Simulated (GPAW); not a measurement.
# Optical response of Na2TiN2

Aim: the dielectric function of Na2TiN2, and the optical constants that follow from it.

Program: GPAW 26.7.0. Level of theory: DFT, RPBE, plane-wave PAW (GPAW data sets), scalar-relativistic, RPA, optical limit. Results are calculated unless marked as measured.

## (1) Starting point

The structure is trigonal, space group P-3m1 (No. 164). Conventional cell: a = 3.137 Å, b = 3.137 Å, c = 8.847 Å, α = 90.00°, β = 90.00°, γ = 120.00°. Ti has 6 N at 2.11 Å nearest. Nearest to Na lie 3 N at 2.36 Å. N has 3 Ti at 2.11 Å and 3 Na at 2.36 Å nearest. Farther neighbours and most contacts between anions are not listed.

Coordinates:

```cif
data_structure
_symmetry_space_group_name_H-M 'P-3m1'
_symmetry_Int_Tables_number 164
_cell_length_a 3.1370
_cell_length_b 3.1370
_cell_length_c 8.8474
_cell_angle_alpha 90.000
_cell_angle_beta 90.000
_cell_angle_gamma 120.000
_cell_volume 75.40
loop_
_atom_site_label
_atom_site_type_symbol
_atom_site_symmetry_multiplicity
_atom_site_Wyckoff_symbol
_atom_site_fract_x
_atom_site_fract_y
_atom_site_fract_z
_atom_site_occupancy
Ti1 Ti 1 a 0.00000 0.00000 0.00000 1
Na1 Na 2 d 0.33333 0.66667 0.70754 1
N1 N 2 d 0.33333 0.66667 0.12129 1
```

## (2) Ground state

The self-consistent density comes first; it also tells whether there is a gap, which decides the occupations and the need for a Drude term.

This step: DFT, RPBE, plane-wave PAW (GPAW data sets), scalar-relativistic, ground state (GPAW 26.7.0).

gs.py reads:

```python
from ase import Atoms
from ase.dft.bandgap import bandgap
from gpaw import GPAW, PW, FermiDirac

atoms = Atoms(['Ti', 'Na', 'Na', 'N', 'N'],
              cell=[[3.136966993017, 0.000000000000, 0.000000000000],
                    [-1.568483496508, 2.716693106786, 0.000000000000],
                    [0.000000000000, 0.000000000000, 8.847372186800]],
              scaled_positions=[[0.000000000000, 0.000000000000, 0.000000000000],
                                [0.333333333333, 0.666666666667, 0.707537000000],
                                [0.666666666667, 0.333333333333, 0.292463000000],
                                [0.333333333333, 0.666666666667, 0.121291000000],
                                [0.666666666667, 0.333333333333, 0.878709000000]],
              pbc=[True, True, True])
atoms.calc = GPAW(mode=PW(500), xc='RPBE', kpts={'size': (8, 8, 3), 'gamma': True},
                  occupations=FermiDirac(0.05), maxiter=150, txt='gs.txt')
print('energy (eV)', atoms.get_potential_energy())
print('Fermi level (eV)', atoms.calc.get_fermi_level())
print('valence electrons', atoms.calc.get_number_of_electrons())
print('gap (eV)', bandgap(atoms.calc, output=None)[0])
print('direct gap (eV)', bandgap(atoms.calc, direct=True, output=None)[0])
atoms.calc.write('gs.gpw')
```

Command:

```bash
> OMP_NUM_THREADS=1 python gs.py
```

Numbers of over 12 decimals in the logs are rounded to 6 here.

Output:

```text
__  _  _
 | _ |_)|_||  |
 |__||  | ||/\| - 26.7.0

Versions:
  Python: 3.12.14
  ASE:    3.29.0
  Numpy:  2.5.5
  Scipy:  1.18.1
  Libxc:  7.0.0

Input parameters:
  mode=PW(ecut=500.0),
  kpts=MonkhorstPack(size=(8, 8, 3), gamma=True),
  maxiter=150,
  occupations=Occupations(name='fermi-dirac', width=0.05, fixmagmom=False),
  xc=XC(name='RPBE')

Diagonalizing LCAO Hamiltonian
Converting LCAO to pw mode

            N

         Na

            Na
         N

       Ti

Atoms  # Å, Bohr magnetons
|   | symbol |         x |        y |        z |    initial magnetic moments |
| 0 |     Ti |  0.000000 | 0.000000 | 0.000000 | ( 0.0000,  0.0000,  0.0000) |
| 1 |     Na | -0.000000 | 1.811129 | 6.259843 | ( 0.0000,  0.0000,  0.0000) |
| 2 |     Na |  1.568483 | 0.905564 | 2.587529 | ( 0.0000,  0.0000,  0.0000) |
| 3 |      N | -0.000000 | 1.811129 | 1.073107 | ( 0.0000,  0.0000,  0.0000) |
| 4 |      N |  1.568483 | 0.905564 | 7.774266 | ( 0.0000,  0.0000,  0.0000) |

Unit cell  # Å
| periodic |         x |        y |        z |  lengths |     angles |
|      yes |  3.136967 | 0.000000 | 0.000000 | 3.136967 |  90.000000 |
|      yes | -1.568483 | 2.716693 | 0.000000 | 3.136967 |  90.000000 |
|      yes |  0.000000 | 0.000000 | 8.847372 | 8.847372 | 120.000000 |

Number of symmetries: 12
Symmetry operations  # r_c * U_cc + t_c -> r_c
|    | kind |            matrix            |
|  0 |  σ   |  1, 1, 0,  0,-1, 0,  0, 0, 1 |
|  1 |  S6  |  1, 1, 0, -1, 0, 0,  0, 0,-1 |
|  2 |  E   |  1, 0, 0,  0, 1, 0,  0, 0, 1 |
|  3 |  C2  |  1, 0, 0, -1,-1, 0,  0, 0,-1 |
|  4 |  C2  |  0, 1, 0,  1, 0, 0,  0, 0,-1 |
|  5 |  C3  |  0, 1, 0, -1,-1, 0,  0, 0, 1 |
|  6 |  S6  |  0,-1, 0,  1, 1, 0,  0, 0,-1 |
|  7 |  σ   |  0,-1, 0, -1, 0, 0,  0, 0, 1 |
|  8 |  σ   | -1, 0, 0,  1, 1, 0,  0, 0, 1 |
|  9 |  i   | -1, 0, 0,  0,-1, 0,  0, 0,-1 |
| 10 |  C3  | -1,-1, 0,  1, 0, 0,  0, 0, 1 |
| 11 |  C2  | -1,-1, 0,  0, 1, 0,  0, 0,-1 |

BZ-sampling:
  Number of BZ points: 192
  Number of IBZ points: 25

  Monkhorst-Pack size: [8, 8, 3]
  Monkhorst-Pack shift: [0.0625, 0.0625, 0.0]

K-points  # in reciprocal-cell coordinates
|     |                                coordinates |     weight |
|   0 | (  0.00000000,   0.00000000,   0.00000000) | 0.00520833 |
|   1 | (  0.00000000,   0.00000000,   0.33333333) | 0.01041667 |
|   2 | (  0.12500000,   0.00000000,  -0.33333333) | 0.03125000 |
|   3 | (  0.12500000,   0.00000000,   0.00000000) | 0.03125000 |
|   4 | (  0.12500000,   0.00000000,   0.33333333) | 0.03125000 |
|   5 | (  0.25000000,  -0.12500000,   0.00000000) | 0.03125000 |
|   6 | (  0.25000000,  -0.12500000,   0.33333333) | 0.06250000 |
|   7 | (  0.25000000,   0.00000000,  -0.33333333) | 0.03125000 |
|   8 | (  0.25000000,   0.00000000,   0.00000000) | 0.03125000 |
|   9 | (  0.25000000,   0.00000000,   0.33333333) | 0.03125000 |
| ... |                                            |            |
|  24 | (  0.50000000,   0.50000000,   0.33333333) | 0.03125000 |

Plane wave coefficients: 1932
Cutoff: 500.0 eV

Spin-components: 1 (collinear spins)
Bands:           26
Projectors:      26
Spin-degeneracy: 2
Datatype:        complex128

Parallelization:
  kpt:    1
  domain: 1
  band:   1

Density:
  Valence electrons: 36.0
  Components: 1
  Grid points: [18 18 48]
  Charge: 0.0  # |e|

Potential:
  Grid points: [18 18 48]

species:
  Ti:
    name:    Titanium
    id:
    Z:       22.0
    valence: 12
    core:    10
    charge:  0.0  # [|e|]
    compensation charges:
      type: gauss
      rc: 0.38  # [Å]
      lmax: 2
    cutoffs:
      filter: 2.23  # [Å]
      core: 1.02  # [Å]
    projectors
    | kind |    occ | energy [eV] | rcut [Å] |
    |   3s |  2.000 |     -62.726 |    1.270 |
    |   4s |  2.000 |      -4.420 |    1.270 |
    |   3p |  6.000 |     -38.898 |    1.058 |
    |   4p |  0.000 |      -1.472 |    1.058 |
    |   3d |  2.000 |      -4.207 |    1.058 |
    |    d |        |      23.004 |    1.058 |

    Using partial waves for Ti as LCAO basis

  Na:
    name:    Sodium
    id:
    Z:       11.0
    valence: 7
    core:    4
    charge:  0.0  # [|e|]
    compensation charges:
      type: gauss
      rc: 0.37  # [Å]
      lmax: 2
    cutoffs:
      filter: 2.17  # [Å]
      core: 2.59  # [Å]
    projectors
    | kind |    occ | energy [eV] | rcut [Å] |
    |   3s |  1.000 |      -2.721 |    1.201 |
    |   2p |  6.000 |     -28.640 |    1.217 |
    |   3p |  0.000 |      -0.777 |    1.217 |
    |    s |        |      24.491 |    1.201 |
    |    d |        |       0.000 |    1.238 |

    Using partial waves for Na as LCAO basis

  N:
    name:    Nitrogen
    id:
    Z:       7.0
    valence: 5
    core:    2
    charge:  0.0  # [|e|]
    compensation charges:
      type: gauss
      rc: 0.18  # [Å]
      lmax: 2
    cutoffs:
      filter: 1.11  # [Å]
      core: 0.96  # [Å]
    projectors
    | kind |    occ | energy [eV] | rcut [Å] |
    |   2s |  2.000 |     -18.658 |    0.603 |
    |   2p |  3.000 |      -7.050 |    0.529 |
    |    s |        |       8.553 |    0.603 |
    |    p |        |      20.161 |    0.529 |
    |    d |        |       0.000 |    0.577 |

    Using partial waves for N as LCAO basis

Reference energy: -35038.927985  # eV

eigensolver:
  PPCG
  Converge bands: occupied
  niter=2

density mixing:
  MSR1-Mixer
  Pratt-step length: 0.05
  Maximum mixing coefficient: 0.75
  Old densities: 10
  SVD Regularization: 0.005
  Good broyden scale: 1.0
  Trust region scale: 1.0
  Backstep threshold: 4.0
  History deletion threshold: 6.0
  Fourier metric: weight=20.0, sigma=0.015

occupation numbers:
  Fermi-Dirac:
    width: 0.0500  # eV

poisson solver:
  ecut: 4000.0  # eV

xc functional:
  name: RPBE with 2 nearest neighbor stencil

convergence criteria:
- Maximum [total energy] change in last 3 cyles: 0.0005 eV / valence electron
- Maximum integral of absolute [dens]ity change: 0.0001 electrons / valence electron
- Maximum integral of absolute [eigenst]ate change: 4e-08 eV^2 / valence electron
maximum number of iterations: 150

SCF iterations
|iter     |      energy | eigst |  dens |
|iter:   1||  -32.361919 | -0.34 |       |
|iter:   2||  -30.080266 | -1.48 | -0.82 |
|iter:   3||  -27.973157 | -0.33 | -0.89 |
|iter:   4||  -26.982246 | -0.71 | -1.11 |
|iter:   5||  -26.250647 | -1.73 | -1.36 |
|iter:   6||  -26.281158 | -2.03 | -1.60 |
|iter:   7||  -26.224903 | -2.68 | -1.79 |
|iter:   8||  -26.221363 | -3.88 | -2.47 |
|iter:   9||  -26.220851c| -4.69 | -2.85 |
|iter:  10||  -26.220845c| -5.81 | -3.50 |
|iter:  11||  -26.220845c| -7.01 | -4.07c|
|iter:  12||  -26.220845c| -7.74c| -4.95c|

Converged in 12 steps
SCF loop duration: 33.121 s (2.760 s/step)
Energy contributions relative to reference atoms: (reference = -35038.927985)

Energy contributions:
  Kinetic:          25.651895
  Coulomb:         -25.277692
  Zero:             -0.082155
  External:          0.000000
  Xc:              -26.507950
  Entropy:          -0.009886
  Spinorbit:         0.000000
  ----------------------------
  Free energy:     -26.225788
  Extrapolated:    -26.220845

dipole moment: (-5.029786, -8.711846, -28.371604)  # |e|*Ang

Fermi level: 3.863
Eigenvalues  # (at kpt = [0.000, 0.000, 0.000])
| band index |      eig [eV] | occ [0-2] |
|          0 |       -52.859 |     2.000 |
|        ... |               |           |
|          9 |       -19.567 |     2.000 |
|         10 |       -10.179 |     2.000 |
|         11 |        -8.480 |     2.000 |
|         12 |        -0.367 |     2.000 |
|         13 |         1.208 |     2.000 |
|         14 |         1.208 |     2.000 |
|         15 |         2.299 |     2.000 |
|         16 |         2.590 |     2.000 |
|         17 |         4.406 |     0.000 |
|         18 |         4.406 |     0.000 |
|         19 |         5.941 |     0.000 |
|         20 |         5.941 |     0.000 |
|         21 |         7.201 |     0.000 |
|         22 |         7.292 |     0.000 |
|         23 |         9.857 |     0.000 |
|         24 |         9.857 |     0.000 |
|         25 |        10.564 |     0.000 |

No gap
No difference between direct/indirect transitions

--- standard output ---
energy (eV) -26.220845
Fermi level (eV) 3.862844
valence electrons 36.0
gap (eV) 0.0
direct gap (eV) 0.0
```

The job ended after 36 s (1 thread of Arm Neoverse V1, shared host; peak memory 0.18 GiB).

Numbers from this step:

```
energy       : -26.22 eV
Fermi energy : 3.863 eV
electrons    : 36
```

There are states at the Fermi level within the smearing, so the occupations stay smeared and the carriers get a Drude term.

## (3) Bands for the response

The response needs many more empty bands than the density does.

This step: DFT, RPBE, plane-wave PAW (GPAW data sets), scalar-relativistic, bands at fixed density (GPAW 26.7.0).

nscf.py reads:

```python
from ase.dft.bandgap import bandgap
from gpaw import GPAW, FermiDirac

calc = GPAW('gs.gpw').fixed_density(kpts={'size': (12, 12, 6), 'gamma': True}, nbands=51, convergence={'bands': 45},
                                    occupations=FermiDirac(0.05), txt='nscf.txt')
print('gap (eV)', bandgap(calc, output=None)[0])
print('direct gap (eV)', bandgap(calc, direct=True, output=None)[0])
print('top band over the Fermi level (eV)', min(calc.get_eigenvalues(kpt=k)[44] for k in range(len(calc.get_ibz_k_points()))) - calc.get_fermi_level())
calc.write('full.gpw', mode='all')
```

Command:

```bash
> OMP_NUM_THREADS=1 python nscf.py
```

Output:

```text
Diagonalizing LCAO Hamiltonian
Converting LCAO to pw mode
convergence criteria:
- Maximum integral of absolute [eigenst]ate change: 4e-08 eV^2 / valence electron
maximum number of iterations: 150

SCF iterations
|iter     |      energy | eigst |  dens |
|iter:   1||             | +2.92 |       |
|iter:   2||             | +1.69 |       |
|iter:   3||             | +0.67 |       |
|iter:   4||             | -0.60 |       |
|iter:   5||             | -1.65 |       |
|iter:   6||             | -2.85 |       |
|iter:   7||             | -3.86 |       |
|iter:   8||             | -5.05 |       |
|iter:   9||             | -6.06 |       |
|iter:  10||             | -7.13 |       |
|iter:  11||             | -7.65c|       |
SCF steps: 11
  __  _  _
 | _ |_)|_||  |
 |__||  | ||/\| - 26.7.0

Versions:
  Python: 3.12.14
  ASE:    3.29.0
  Numpy:  2.5.5
  Scipy:  1.18.1
  Libxc:  7.0.0

Input parameters:
  mode=PW(ecut=500.0),
  convergence={'bands': 45},
  gpts=array([18, 18, 48]),
  kpts=MonkhorstPack(size=(12, 12, 6), gamma=True),
  maxiter=150,
  nbands=51,
  occupations=Occupations(name='fermi-dirac', width=0.05, fixmagmom=False),
  parallel={},
  xc=XC(name='RPBE')

--- standard output ---
gap (eV) 0.0
direct gap (eV) 0.0
top band over the Fermi level (eV) 20.539040
```

It took 3.9 min on 1 thread; peak memory 0.38 GiB.

(Part 1 of 2 ends here.)

[Machine, clock and banner lines and Python warnings are left out of the logs.]

[Logs are printed without paths, hosts, clocks, repeated set-up lines and the standing remarks that a program may print on its own settings, such as how far it seeks lower states.]

[Hosts, paths, dates, database ids (printed as entryN), source tags and the programs' standing remarks are cut or masked in the printed files.]
